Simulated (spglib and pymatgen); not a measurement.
MnSe: a form to analyse

A powder of MnSe is cubic.

Simulated powder pattern, Cu Kα, λ = 1.54184 Å (kinematic, ideal powder, no thermal factors, no anomalous dispersion; the 18 strongest lines at most, above 1 %, up to 2θ = 90°):

```
2θ (°)  I/Imax (%)
------  ----------
28.27          5.7
32.75          100
47.00           70
55.75          3.1
58.46           24
68.65           11
75.83          1.5
78.17           29
87.36           22
```

**Question.** Index the lines and give the lattice centring and cell parameters.

**Answer.** With 1/d² = (h² + k² + l²)/a², the values of sin²θ stand in the ratios 3 : 4 : 8 : 11 : 12 : 16 : 19 : 20 : 24. Centring F, a = b = c = 5.4686 Å, α = β = γ = 90.00°. Lines: 28.27° (111), 32.75° (200), 47.00° (220), 55.75° (311), 58.46° (222), 68.65° (400), 75.83° (331), 78.17° (420), 87.36° (422). The structure behind the pattern has space group Fm-3m (No. 225); the lines alone need not fix it.

The structure is the DFT-relaxed one (GGA, GGA+U or r2SCAN) of Materials Project entry mp-972. (spglib and pymatgen; tolerance 0.01 Å.)
